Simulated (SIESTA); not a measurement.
# Input and output of a self-consistent single point for Li2Cu3Ge (P1, 6 atoms in the cell) (SIESTA)

Level of theory: LDA PW92, numerical atomic orbitals DZP, PseudoDojo LDA standard norm-conserving potentials (rewritten from UPF to PSML) in SIESTA.

This input was run:

```
# files in the folder: Li.psml Cu.psml Ge.psml (PseudoDojo LDA standard)
SystemName  Li2Cu3Ge
SystemLabel siesta

NumberOfAtoms                6
NumberOfSpecies              3
%block ChemicalSpeciesLabel
  1 3 Li
  2 29 Cu
  3 32 Ge
%endblock ChemicalSpeciesLabel
LatticeConstant              1.0 Bohr
%block LatticeVectors
     4.693569468    2.709833248    7.462887514
    -4.693569468    2.709833248    7.462887514
     0.000000000   -5.419666495    7.462887514
%endblock LatticeVectors
AtomicCoordinatesFormat      Bohr
%block AtomicCoordinatesAndAtomicSpecies
     0.062865669   -0.030079149   14.084909103  1
     0.035793161   -0.020312910    8.359441506  1
    -2.388186710    1.309838548    3.777430070  2
    -0.147744180   -2.668253566    3.702778806  2
     2.501545800    1.441287139    3.734137859  2
    -0.064269047   -0.032477351   -0.075718457  3
%endblock AtomicCoordinatesAndAtomicSpecies

XC.functional                LDA
XC.authors                   PW92
PAO.BasisSize                DZP
PAO.EnergyShift              0.01 Ry
PAO.Polarization.NonPerturbative true
MeshCutoff                   400 Ry
%block kgrid.MonkhorstPack
    4   0   0  0.0
    0   4   0  0.0
    0   0   4  0.0
%endblock kgrid.MonkhorstPack
OccupationFunction           MP
OccupationMPOrder            0
ElectronicTemperature        100.0 meV

MaxSCFIterations             150
SCF.Mixer.Method             Pulay
SCF.Mixer.Weight             0.2
SCF.Mixer.History            6
SCF.DM.Tolerance             1.0E-05
Diag.ParallelOverK           true
WriteForces                  true
Charge.Mulliken              end
```

Output, abridged:

```
reinit: Reading from file input.fdf

reinit: System Name: Li2Cu3Ge
reinit: System Label: siesta

coor:   Atomic-coordinates input format  =     Cartesian coordinates
coor:                                            (in Bohr units)

siesta: Atomic coordinates (Bohr) and species
siesta:      0.06287  -0.03008  14.08491  1        1
siesta:      0.03579  -0.02031   8.35944  1        2
siesta:     -2.38819   1.30984   3.77743  2        3
siesta:     -0.14774  -2.66825   3.70278  2        4
siesta:      2.50155   1.44129   3.73414  2        5
siesta:     -0.06427  -0.03248  -0.07572  3        6

siesta: System type = bulk

initatomlists: Number of atoms, orbitals, and projectors:      6    87    88

siesta: ******************** Simulation parameters ****************************
redata: Spin configuration                          = none
redata: Time-Reversal Symmetry                      = T
redata: Number of Atomic Species                    =        3
redata: Mesh Cutoff                                 =   400.0000 Ry
redata: Net charge of the system                    =     0.0000 |e|
redata: Min. number of SCF Iter                     =        0
redata: Max. number of SCF Iter                     =      150
redata: SCF convergence failure will abort job
redata: SCF mix quantity                            = Hamiltonian
redata: Mix DM or H after convergence               =   F
redata: Recompute H after scf cycle                 =   F
redata: Mix DM in first SCF step                    =   T
redata: No kicks to SCF
redata: DM Mixing Weight for Kicks                  =     0.5000
redata: Require Harris convergence for SCF          =   F
redata: Harris energy tolerance for SCF             =     0.000100 eV
redata: Require DM convergence for SCF              =   T
redata: DM tolerance for SCF                        =     0.000010
redata: Require EDM convergence for SCF             =   F
   [... lines left out ...]
diag: Used triangular part                          = Lower
diag: Absolute tolerance                            =  0.100E-15
diag: Orthogonalization factor                      =  0.100E-05
diag: Memory factor                                 =  1.0000

superc: Internal auxiliary supercell:     7 x     7 x     7  =     343
superc: Number of atoms, orbitals, and projectors:   2058  29841  30184

                        Single-point calculation

superc: Internal auxiliary supercell:     7 x     7 x     7  =     343
superc: Number of atoms, orbitals, and projectors:   2058  29841  30184

outcell: Unit cell vectors (Ang):
        2.483730    1.433982    3.949190
       -2.483730    1.433982    3.949190
        0.000000   -2.867964    3.949190

outcell: Cell vector modules (Ang)   :    4.880709    4.880709    4.880709
outcell: Cell angles (23,13,12) (deg):     61.1795     61.1795     61.1795
outcell: Cell volume (Ang**3)        :     84.3932
new_DM -- step:     1
Initializing Density Matrix...

Attempting to read DM from file... Failed...
DM filled with atomic data:

InitMesh: MESH = 50 x 50 x 50 = 125000
InitMesh: Mesh cutoff (required, used) =   400.000   422.571 Ry

stepf: Methfessel-Paxton step function
       Using Hermite-Gauss polynomials of order  0
        iscf     Eharris(eV)        E_KS(eV)     FreeEng(eV)     dDmax    Ef(eV) dHmax(eV)
   scf:    1   -17410.976099   -18005.527253   -18005.565989  1.489346  1.271089 68.669633
   scf:    2   -18248.789945   -18272.103233   -18272.115102  2.500366 -4.832679 10.380843
   scf:    3   -18279.729780   -18276.504059   -18276.511355  0.135754 -4.634023  4.432097
   scf:    4   -18276.524720   -18277.392554   -18277.403709  0.134423 -4.320168  2.450455
   scf:    5   -18277.687811   -18277.648672   -18277.657636  0.061672 -4.476173  0.204727
   scf:    6   -18277.584435   -18277.623809   -18277.632562  0.012990 -4.514840  0.791156
   [... 3 lines left out ...]
   scf:   10   -18277.653337   -18277.653077   -18277.662085  0.002175 -4.500369  0.019225
   scf:   11   -18277.653066   -18277.653077   -18277.662100  0.000338 -4.499565  0.001311
   scf:   12   -18277.653078   -18277.653077   -18277.662100  0.000046 -4.499812  0.000313
   scf:   13   -18277.653076   -18277.653077   -18277.662100  0.000028 -4.499807  0.000353
   scf:   14   -18277.653077   -18277.653077   -18277.662100  0.000009 -4.499836  0.000031
SCF Convergence by DM+H criterion
max |DM_out - DM_in|         :     0.0000089080
max |H_out - H_in|      (eV) :     0.0000310521
SCF cycle converged after 14 iterations

Using DM_out to compute the final energy and forces

siesta: E_KS(eV) =           -18277.6531

siesta: E_KS - E_eggbox =    -18277.6531

siesta: Atomic forces (eV/Ang):
     1   -0.115208    0.014067   -0.064688
     2   -0.086290   -0.009242   -0.021495
     3    0.532764    0.059553   -0.317592
     4    0.409684    0.234562   -0.042934
     5   -1.045486   -0.590369   -0.658067
     6    0.301905    0.292952    1.104865
   Tot   -0.002633    0.001523    0.000089
   Max    1.104865
   Res    0.466126    sqrt( Sum f_i^2 / 3N )
   Max    1.104865    constrained

Stress tensor Voigt[x,y,z,yz,xz,xy] (kbar):       61.38       63.64       32.74       -2.43       -3.12        0.03
(Free)E + p*V (eV/cell)   -18280.4320
Target enthalpy (eV/cell)   -18277.6621

siesta: Program's energy decomposition (eV):
siesta: Ebs     =     -2824.068949
siesta: Eions   =     21792.538023
siesta: Ena     =       981.117330
siesta: Ekin    =      9182.413050
siesta: Enl     =     -4236.295219
siesta: Eso     =         0.000000
siesta: Edftu   =         0.000000
siesta: DEna    =       129.759556
siesta: DUscf   =         8.956666
siesta: DUext   =         0.000000
siesta: Ex      =     -2362.930498
siesta: Ec      =      -188.135939
siesta: Exc     =     -2551.066437
siesta: Eharris =    -18277.653077
siesta: Etot    =    -18277.653077
siesta: FreeEng =    -18277.662100

siesta: Atomic forces (eV/Ang):
siesta:      1   -0.115208    0.014067   -0.064688
siesta:      2   -0.086290   -0.009242   -0.021495
siesta:      3    0.532764    0.059553   -0.317592
siesta:      4    0.409684    0.234562   -0.042934
siesta:      5   -1.045486   -0.590369   -0.658067
siesta:      6    0.301905    0.292952    1.104865
siesta: ----------------------------------------
siesta:    Tot   -0.002633    0.001523    0.000089

siesta: Stress tensor (static) (eV/Ang**3):
siesta:     0.038310    0.000017   -0.001946
siesta:     0.000017    0.039720   -0.001517
siesta:    -0.001946   -0.001517    0.020433

   [... lines left out ...]
siesta: Cell volume =         84.393182 Ang**3
siesta:         -52.58522994        -17.83397130  kBar
   [... lines left out ...]
               4px     3dxy    3dyz    3dz2    3dxz    3dx2-y2 3dxy    3dyz
               3dz2    3dxz    3dx2-y2
   3 18.685   1.927   0.179  -0.006   2.007   2.003   2.008   0.299   0.451
              0.329   1.783   1.792   1.742   1.796   1.772   0.117   0.126

              0.135   0.104   0.123
   4 18.684   1.927   0.177  -0.005   2.008   2.003   2.007   0.346   0.452
              0.281   1.766   1.799   1.742   1.789   1.789   0.127   0.092

              0.135   0.137   0.113
   5 18.689   1.927   0.173  -0.001   2.007   2.004   2.008   0.303   0.448
              0.331   1.782   1.794   1.741   1.798   1.772   0.118   0.125

              0.134   0.103   0.123

Species: Ge
Atom  Qatom  Qorb
               4s      4s      4py     4pz     4px     4py     4pz     4px
               3dxy    3dyz    3dz2    3dxz    3dx2-y2 4dxy    4dyz    4dz2
               4dxz    4dx2-y2
   6 14.932   0.879   0.318   0.752   1.288   0.747   0.118  -0.165   0.121
              2.007   2.005   2.004   2.005   2.007   0.065   0.250   0.216

              0.248   0.066

mulliken: Qtot =       77.000

Mulliken Atomic Populations:
Atom #   charge [q] valence [e]  Species
     1     0.005368    2.994632  Li
     2    -0.014840    3.014840  Li
     3     0.314677   18.685323  Cu
     4     0.316276   18.683724  Cu
     5     0.310687   18.689313  Cu
     6    -0.932168   14.932168  Ge
 Total     0.000000
```

The run converged in 14 iterations.

The starting cell comes from a database of computed structures (which also holds hypothetical and non-ambient phases and stackings), without a prior relaxation at this level. Its atoms were displaced at random from the sites of space group no. 166. Spin polarisation is off. Values carry the incompleteness of an atom-centred basis. With a pressure of about -5 GPa the cell is away from its equilibrium volume at this level. Forces in this geometry exceed 1 eV/Å.
